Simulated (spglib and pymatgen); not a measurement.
Simulated powder pattern, Fe Kα, λ = 1.93735 Å (kinematic, ideal powder, no thermal factors, no anomalous dispersion; the 14 strongest lines at most, above 1 %, up to 2θ = 90°):

| 2θ (°) | I/Imax (%) |
|---|---|
| 32.29 | 22 |
| 39.61 | 18 |
| 41.37 | 100 |
| 42.38 | 11 |
| 42.48 | 22 |
| 53.68 | 10.0 |
| 59.48 | 19 |
| 60.41 | 16 |
| 61.56 | 13 |
| 67.29 | 18 |
| 76.62 | 11 |
| 76.97 | 24 |
| 82.36 | 9.2 |
| 89.90 | 9.7 |

### Question
Which structure gives this pattern?
A) YMnO3, Pnma (No. 62), a = 5.8895 Å, b = 7.4955 Å, c = 5.3362 Å, α = β = γ = 90.00°
B) YTiO3, Pnma (No. 62), a = 5.7176 Å, b = 7.7020 Å, c = 5.3477 Å, α = β = γ = 90.00°
C) Y6WO12, R-3, hexagonal axes (No. 148), a = b = 9.7698 Å, c = 9.3214 Å, α = β = 90.00°, γ = 120.00°
D) Y(BO2)3, C2/c (No. 15), a = 9.6269 Å, b = 8.0453 Å, c = 6.1409 Å, α = γ = 90.00°, β = 126.18°

### Answer
B, YTiO3, Pnma (No. 62), a = 5.7176 Å, b = 7.7020 Å, c = 5.3477 Å, α = β = γ = 90.00°

Other candidates: Y(BO2)3, DFT-relaxed, Materials Project mp-754903; Y6WO12, DFT-relaxed, Materials Project mp-19005; YMnO3, DFT-relaxed, Materials Project mp-20699.

Structure: Materials Project mp-4355, relaxed with DFT. Analysis: spglib and pymatgen, 0.01 Å.
